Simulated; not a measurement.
Subject: the energy of the free B5 sheet (cell A) over B (R-3m). Reaction: 5 B (R-3m) → cell A. A negative value means that the right-hand side lies lower. The value is per atom of the right-hand side.

Cell A: a sheet of composition B5, 5 atoms, rectangular cell of 2.93 × 5.07 Å (14.8 Å²), symmetry Pmmm within 0.02 Å, 0.0 Å thick under 16 Å of vacuum, in-plane vectors relaxed; planes from bottom to top: B5, all atoms in one plane; a model cell; spin state with PBE: no moments, k-point mesh 12×8×1.
```xyz
5
Lattice="2.9268 0.0000 0.0000 0.0000 5.0663 0.0000 0.0000 0.0000 16.0000" Properties=species:S:1:pos:R:3 pbc="T T T"
B      0.0000     1.6584     8.0000
B      0.0000     3.4078     8.0000
B      1.4634     0.8235     8.0000
B      1.4634     2.5331     8.0000
B      1.4634     4.2427     8.0000
```

Reference: B (R-3m), 12 atoms in the cell, k-point mesh 8×8×8 on the run's own vectors. Conventional cell: a = b = 4.899 Å, c = 12.545 Å, α = β = 90.00°, γ = 120.00°.

Plane-wave PAW calculations with the program, its PAW set soft_1, cutoff 420 eV, 500 eV for r2SCAN. The structures are at rest with PBE; other levels are single points on them. Neutral cells; Fermi-Dirac smearing of at most 0.05 eV in the solids, energies taken to zero width. The lattices are those relaxed with PBE, so at other levels the solids can be strained, which adds to the spread. A dispersion term (D3(BJ), or D4 for r2SCAN) was computed beside these levels and is taken off wherever the name lacks it. Space groups of crystals are read within 0.01 Å. Nuclei at rest; no vibrational terms. No structure search was made; lower ones may exist. Cell A has symmetry Pmmm within 0.02 Å and got no random move, so less symmetric positions, which may lie lower, weren't tried.

Problem. What value does r2SCAN give?

Solution. 469 meV/atom, for 5 B (R-3m) → cell A.

Problem. What do the other levels give, and how wide is the spread?

Solution. 
| Functional | value (meV/atom) | less r2SCAN |
|---|---|---|
| PBE | 446 | -23 |

The levels shown span 23 meV/atom, from PBE (446) to r2SCAN (469).
